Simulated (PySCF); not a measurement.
Gas-phase reaction: 2 TaCl3NH + 4 HCl → 2 TaCl5 + 3 H2 + N2

Computed with PySCF and rigid-rotor harmonic-oscillator thermochemistry at 1 bar. † marks an energy on the PBE0/def2-TZVP geometry and frequencies. MP2 freezes the core. All species are closed-shell singlets. B3LYP is the form with VWN-RPA correlation. Ta: scalar-relativistic def2 core potential, no spin-orbit coupling. TaCl3NH: computed as isolated molecules; such fragments, hydroxides, amides, oligomers or adducts are transient or little studied in the gas. MP2 isn't extrapolated to the basis-set limit.

```
level               ΔH°(298 K), kJ
------------------  --------------
B3LYP/def2-TZVP†                 ?
HF/def2-TZVP†                    ?
MP2/def2-SVP†                 -144
MP2/def2-TZVPP†               -147
r2SCAN/def2-TZVP†                ?
ωB97M-V/def2-TZVP†            -185
```

Task: Complete the blanks.

Result: 
- B3LYP/def2-TZVP†, ΔH°(298 K), kJ: -161
- HF/def2-TZVP†, ΔH°(298 K), kJ: -162
- r2SCAN/def2-TZVP†, ΔH°(298 K), kJ: -206
